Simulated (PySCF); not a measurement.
Gas-phase reaction: 3 Sn(OH)2 + 2 O3 ⇌ 3 SnO2 + 6 OH

Method: PySCF energies (xtb for GFN2) plus ideal-gas RRHO corrections (1 bar). † marks an energy on the PBE0/def2-TZVP geometry and frequencies; other levels use their own. MP2 and CCSD(T) freeze the core. Open shells (unrestricted): OH (multiplicity 2, electronic degeneracy 4); the rest are closed-shell singlets. GFN2 has no spin-polarisation term. Spin-orbit splitting is ignored; it lowers the true energy and changes the entropy of OH. B3LYP is the form with VWN-RPA correlation. Sn: scalar-relativistic def2 core potential, no spin-orbit coupling. Sn(OH)2, SnO2: computed as isolated molecules; such fragments, hydroxides, amides, oligomers or adducts are transient or little studied in the gas. MP2 isn't extrapolated to the basis-set limit; its ΔH°(298 K) is 1232.6 kJ in def2-SVP and 1208.6 kJ in def2-TZVPP. CCSD(T) isn't extrapolated to the basis-set limit; its ΔH°(298 K) is 1162.4 kJ in def2-SVP and 1109.2 kJ in def2-TZVPP. The harmonic model lacks anharmonicity and excited electronic states, which grow with temperature; levels with a mode under 35 cm⁻¹ are left out. Strong static correlation: O3. Internal rotation in Sn(OH)2 is treated as a harmonic vibration of one conformer, which makes the entropy rough. Warning, large T1 diagnostic: O3, SnO2 (CCSD(T)/def2-SVP†, CCSD(T)/def2-TZVPP†).

```csv
level,"ΔE electronic, kJ","ΔH°(298 K), kJ","ΔS°(298 K), J/K","ΔG°(1200 K), kJ"
B3LYP/def2-TZVP†,1189,1143,512,522
CCSD(T)/def2-SVP†,1209,1162,512,541
CCSD(T)/def2-TZVPP†,1155,1109,512,488
GFN2-xTB,2004,1966,508,1357
M06-2X/def2-TZVP†,1236,1190,512,568
MP2/def2-TZVPP†,1255,1209,512,587
PBE/def2-SVP,1494,1451,516,826
PBE0/def2-TZVP,1224,1178,512,556
r2SCAN/def2-TZVP†,1203,1157,512,535
```
ΔH° is lowest at CCSD(T)/def2-TZVPP† and highest at GFN2-xTB. No reference value is set beside these.
